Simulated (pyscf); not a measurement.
H₃Si–SiH₂–Si(Cl)(Cl)–Cl + hydrogen chloride (HCl) → trichlorosilane (Cl–SiH(Cl)–Cl) + H₃Si–SiH₂–Cl (four-centre exchange; singlet surface; Si–Si, Cl–H broken, H–Si, Cl–Si formed). PySCF, gas phase, ωB97X-D3(BJ)/def2-SVP geometries. Rate constants from transition-state theory, ωB97M-D3(BJ)/def2-TZVP energies (ideal gas, 1 atm, RRHO with modes under 100 cm⁻¹ raised to 100, one conformer, R ln 2 for chiral ones without a mode under 150 cm⁻¹; no tunnelling), k in cm³ molecule⁻¹ s⁻¹.

```
T (K)  1000/T  log10 k
-----  ------  -------
298     3.354   -43.42
600     1.667   -28.46
900     1.111   -23.37
1200    0.833        ?
```

Question: Fit an Arrhenius line to the three values, give the activation energy, and predict k at 1200 K.

Answer: Least squares gives log10 k = -13.51 − 8.92 × 1000/T, so Ea = 8.92 × ln 10 × 1.987 = 40.8 kcal/mol, against an electronic barrier of 39.5. At 1200 K the line gives -20.94; the computed value is -20.73 (ΔG‡ = 84.3 kcal/mol), a factor 1.6 over the line, since the plot is curved. At the saddle there is also a short H–Si contact that neither side keeps. One saddle was located; it need not be the lowest between these sides.
